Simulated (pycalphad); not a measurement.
**Effect of Cu content in Al-Mg-Cu**

Source of the numbers: pycalphad with the COST 507 light-alloy database (1999); pressure 1 atm. The data set is of 1999 and partly superseded. Amounts are mole fractions of atoms.

| alloy | liquidus (K) | first solid | solidus (K) | phases at 425 K |
|---|---|---|---|---|
| Al-13.62Mg-0.453Cu (wt.%) | … | fcc | … | … |
| Al-13.51Mg-1.775Cu (wt.%) | 857 | fcc | 739 | fcc 0.66, TAU 0.18, ALMG_BETA 0.16 |
| Al-13.38Mg-3.513Cu (wt.%) | 853 | fcc | 743 | fcc 0.66, TAU 0.34 |

Task: What belongs in the gaps?

Result: 
- Al-13.62Mg-0.453Cu (wt.%), liquidus (K): 860
- Al-13.62Mg-0.453Cu (wt.%), solidus (K): 731
- Al-13.62Mg-0.453Cu (wt.%), phases at 425 K: fcc 0.66, ALMG_BETA 0.29, TAU 0.05

Database names, with the compositions (at.%) that they take in these runs: TAU: Al 53-57 Mg 39 Cu 4-8; ALMG_BETA: Al 61 Mg 39.
